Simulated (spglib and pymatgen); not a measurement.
# CeCrB4 in Pbam

Space group Pbam (No. 55); a = 5.9606 Å, b = 11.5237 Å, c = 3.5492 Å, α = 90.00°, β = 90.00°, γ = 90.00°

```tsv
atom	site	symmetry	x	y	z
Ce	4g	..m	0.1240	0.1511	0.0000
Cr	4g	..m	0.1236	0.4186	0.0000
B	4h	..m	0.2791	0.3171	0.5000
B	4h	..m	0.3601	0.4670	0.5000
B	4h	..m	0.3880	0.0459	0.5000
B	4h	..m	0.4755	0.1899	0.5000
```

Question: Expand the sites to the full conventional cell.

Answer: 24 atoms, in fractional coordinates:

```csv
atom,x,y,z
Ce,0.1240,0.1511,0.0000
Ce,0.3760,0.6511,0.0000
Ce,0.6240,0.3489,0.0000
Ce,0.8760,0.8489,0.0000
Cr,0.1236,0.4186,0.0000
Cr,0.3764,0.9186,0.0000
Cr,0.6236,0.0814,0.0000
Cr,0.8764,0.5814,0.0000
B,0.2209,0.8171,0.5000
B,0.2791,0.3171,0.5000
B,0.7209,0.6829,0.5000
B,0.7791,0.1829,0.5000
B,0.1399,0.9670,0.5000
B,0.3601,0.4670,0.5000
B,0.6399,0.5330,0.5000
B,0.8601,0.0330,0.5000
B,0.1120,0.5459,0.5000
B,0.3880,0.0459,0.5000
B,0.6120,0.9541,0.5000
B,0.8880,0.4541,0.5000
B,0.0245,0.6899,0.5000
B,0.4755,0.1899,0.5000
B,0.5245,0.8101,0.5000
B,0.9755,0.3101,0.5000
```

Coordinates from mp-1191927 of the Materials Project (computed, not measured). Analysis: spglib and pymatgen, 0.01 Å.
